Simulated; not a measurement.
# Static equation of state of random alloy of the tetragonal HfO2 with Si on Hf sites line, x = 0.25 (96 atoms)

The cell holds 96 atoms: 24 Hf, 64 O and 8 Si. Cell: a = 10.027 Å, b = 9.918 Å, c = 10.533 Å, α = 89.2°, β = 89.1°, γ = 90.8°. It derives from HfO2 (tetragonal HfO2 with Si on Hf sites) and SiO2, repeated 2×2×2. The starting structure: Tetragonal HfO2 with Si on Hf sites: 96 atoms, 8 of 32 Hf sites given to Si at random, cell and internal coordinates interpolated linearly between the end members (Vegard's rule); not relaxed, displaced by a Gaussian of 0.02 Å. Lattice constants are starting values near those of PBE.

Calculated with an electronic-structure code: Kohn-Sham DFT, PBE, PAW (set soft_2), plane waves; cutoff 420 eV, Γ point, fixed occupations. Cell and atoms were relaxed first, to V0 = 10.908 Å³ an atom at a residual P0 = 0.009 GPa. The cell was then scaled evenly, and the atoms were relaxed at each volume.

| volume (Å³/atom) | pressure (GPa) |
| --- | --- |
| 9.8169 | 22.59 |
| 10.253 | ? |
| 10.580 | 5.625 |
| 11.235 | -2.249 |
| 11.562 | -4.613 |

Task: Fit the third-order Birch–Murnaghan equation to the rows given and interpolate to the withheld row.

**Working.**

Take the Eulerian strain f = ½[(V0/V)^(2/3) − 1] and the normalised pressure F = (P − P0) / [3f(1 + 2f)^(5/2)]. The third-order Birch–Murnaghan equation is then the line F = B0 + (3/2)B0(B′ − 4) f, so u = f and v = F.

| u = f | v = F (GPa) |
| --- | --- |
| 0.0363831 | 173.600 |
| 0.0102571 | 173.491 |
| -0.00975632 | 81.0098 |
| -0.0190503 | 89.1210 |

With n = 4: mean u = 0.00445839, mean v = 129.305, Σ(u − ū)² = 0.0018075, Σ(u − ū)(v − v̄) = 3.3015. Slope b = 3.3015 / 0.0018075 = 1826.5; intercept a = v̄ − b ū = 121.16.

So B0 = a = 121 GPa and B′ = 4 + 2b/(3a) = 14.1. At the withheld volume f = 0.02106, F = a + b f = 159.6 GPa, and P = P0 + 3f(1 + 2f)^(5/2) F.

Prediction at 10.253: 11.19 GPa. The run gave 12.66 GPa, so the fit is low by 1.5 GPa (12 % of the value).

B′ = 14 lies outside the range of 3 to 6 that is common for dense crystals. The series isn't one smooth equation of state: even a line fitted to all rows, the withheld one included, misses F by up to 29.8 %, the count of bonds changes along the series and an atom moves over 0.5 Å in some relaxation. B0 and B′ are then only the numbers of this fit, not moduli of the material. Among the rows given, the largest miss of the fit is at 9.8169, by 1.8 GPa (6.7 % of the range of the table).

Limits: Static cells at zero temperature; the cell shape is held. The program notes that the SCF threshold of these relaxations is loose for the stress. Only the Γ point is sampled, in a cell whose shortest periodic width is 10 Å.

Measured cost of this study's runs, whether or not they are used above (PBE, Hf3SiO8, 96 atoms, k-mesh 1×1×1, cutoff 420 eV), all on 4 threads of Arm Neoverse V1, shared host:

| run | runs | wall time |
| --- | --- | --- |
| SCF and DOS | 1 | 52 s |
| relaxation of atoms | 5 | 3.5 to 8.1 min each |

[Hosts, paths, dates, database ids (printed as entryN), source tags and the programs' standing remarks are cut or masked in the printed files.]
